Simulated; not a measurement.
# Co3Si structure problem

```
Co3Si
1.0
    0.00000     2.77071     2.77071
    2.77071     0.00000     2.77071
    2.77071     2.77071     0.00000
Si Co
1 3
Direct
  0.00000   0.00000   0.00000
  0.50000   0.50000   0.50000
  0.25000   0.25000   0.25000
  0.75000   0.75000   0.75000
```

**Question.** Give the reciprocal lattice vectors (with 2π) and the volume of the Brillouin zone.

**Answer.** rows in 1/Å:
```
-1.1339   1.1339   1.1339
 1.1339  -1.1339   1.1339
 1.1339   1.1339  -1.1339
```

Zone volume 5.831 Å⁻³.

**Question.** Reduce the Γ-centred 10×10×10 Monkhorst–Pack mesh by symmetry and time reversal: how many points are left?

**Answer.** 47 of 1000.

**Question.** Give a standard band path and its points in this reciprocal basis.

**Answer.** Several could match; the one computed here: the path of Hinuma et al. (seekpath, lattice type cF2): Γ–X, X–U, K–Γ, Γ–L, L–W, W–X.

```tsv
point	k1	k2	k3
Γ	0.0000	0.0000	0.0000
X	0.5000	0.0000	0.5000
U	0.6250	0.2500	0.6250
K	0.3750	0.3750	0.7500
L	0.5000	0.5000	0.5000
W	0.5000	0.2500	0.7500
```

The structure was relaxed: r2SCAN, magnetic, in a state not proven the lowest, no dispersion term. This is a model phase: the elements were set into a structure type, and it need not exist. Worked out with spglib and pymatgen to 0.01 Å.
